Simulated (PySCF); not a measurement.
Gas-phase reaction: Sn(OH)₂ → SnO₂ + H₂

Computed with PySCF (xtb for GFN2) and rigid-rotor harmonic-oscillator thermochemistry at 1 bar. † marks an energy on the PBE0/def2-TZVP geometry and frequencies; other levels use their own. MP2 freezes the core. All species are closed-shell singlets. B3LYP is the form with VWN-RPA correlation. Sn: scalar-relativistic def2 core potential, no spin-orbit coupling. Sn(OH)₂, SnO₂: computed as isolated molecules; such fragments, hydroxides, amides, oligomers or adducts are transient or little studied in the gas. MP2 isn't extrapolated to the basis-set limit; its ΔH°(298 K) is 404.9 kJ in def2-SVP and 390.3 kJ in def2-TZVPP. The harmonic model lacks anharmonicity and excited electronic states, which grow with temperature; levels with a mode under 35 cm⁻¹ are left out. Internal rotation in Sn(OH)₂ is treated as a harmonic vibration of one conformer, which makes the entropy rough.

```csv
level,"ΔE electronic, kJ","ΔH°(298 K), kJ","ΔS°(298 K), J/K","ΔG°(600 K), kJ"
B3LYP/def2-TZVP†,437,415,91,359
BLYP/def2-TZVP†,386,364,91,309
GFN2-xTB,464,442,91,387
HF/def2-TZVP†,542,520,91,465
M06-2X/def2-TZVP†,474,452,91,396
MP2/def2-SVP†,427,405,91,350
MP2/def2-TZVPP†,412,390,91,335
PBE/def2-SVP,427,405,93,349
ωB97M-V/def2-TZVP†,469,447,91,392
ωB97X-V/def2-TZVP†,459,437,91,382
```
ΔH° is lowest at BLYP/def2-TZVP† and highest at HF/def2-TZVP†. No reference value is set beside these.
